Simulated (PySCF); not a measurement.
Gas-phase reaction: SiH4 + SiCl2 → 2 SiH2Cl

Computed with PySCF (xtb for GFN2) and rigid-rotor harmonic-oscillator thermochemistry at 1 bar. † marks an energy on the PBE0/def2-TZVP geometry and frequencies; other levels use their own. Open shells (unrestricted): SiH2Cl (multiplicity 2); the rest are closed-shell singlets. GFN2 has no spin-polarisation term. SiH2Cl: computed as isolated molecules; such fragments, hydroxides, amides, oligomers or adducts are transient or little studied in the gas.

GFN2-xTB gives ΔH°(298 K) = 193 kJ.

### Question
What do PBE/def2-SVP, ωB97M-V/def2-TZVP†, BLYP/def2-TZVP† give?

### Answer
PBE/def2-SVP: 181 kJ; ωB97M-V/def2-TZVP†: 207 kJ; BLYP/def2-TZVP†: 191 kJ. For scale, ΔH°(298 K) is 193 kJ at this level, 207 kJ at ωB97M-V/def2-TZVP†, and runs from 106 to 207 kJ over the 20 levels computed († marks an energy on the PBE0/def2-TZVP geometry).
